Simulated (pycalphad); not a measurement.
All values are pycalphad results on the COST 507 light-alloy database (1999) (1 atm), not direct measurements. No gas phase is included, though pure Mg would boil below 1600 K. The database dates from 1999; later assessments differ in places, in temperatures and in the compounds included. Diffusion is slow at the low end, where real alloys seldom reach equilibrium.

Molar enthalpy of Mg-4.473Li-15.92Al (wt.%) in equilibrium (SER reference):

```csv
T (K),H (kJ/mol),phases
1600,45.10,LIQUID
1500,41.77,LIQUID
1400,38.44,LIQUID
1300,35.12,LIQUID
1200,31.80,LIQUID
1100,28.48,LIQUID
1000,25.16,LIQUID
900,21.85,LIQUID
850,20.24,LIQUID
800,17.86,LIQUID + HCP_A3
700,11.74,HCP_A3 + LIQUID
650,6.28,HCP_A3 + ALLI
600,4.02,HCP_A3 + ALLI
500,0.22,HCP_A3 + ALLI
400,-2.83,HCP_A3 + ALLI
```

Cooling from 850 K to 650 K, across the freezing range, releases 14.0 kJ/mol, or 630 J/g. The slope is 32 J/(mol K) in the liquid and 45 J/(mol K) just below the solidus, where it includes any heat of precipitation. Liquidus 811 K, solidus 688 K. Changes were sought between steps of 50 K, so a narrower field can be missed.

Database names, with the compositions (at.%) that they take in these runs: ALLI: Li 49 Al 48-50 Mg 1-3. HCP_A3 is hcp.
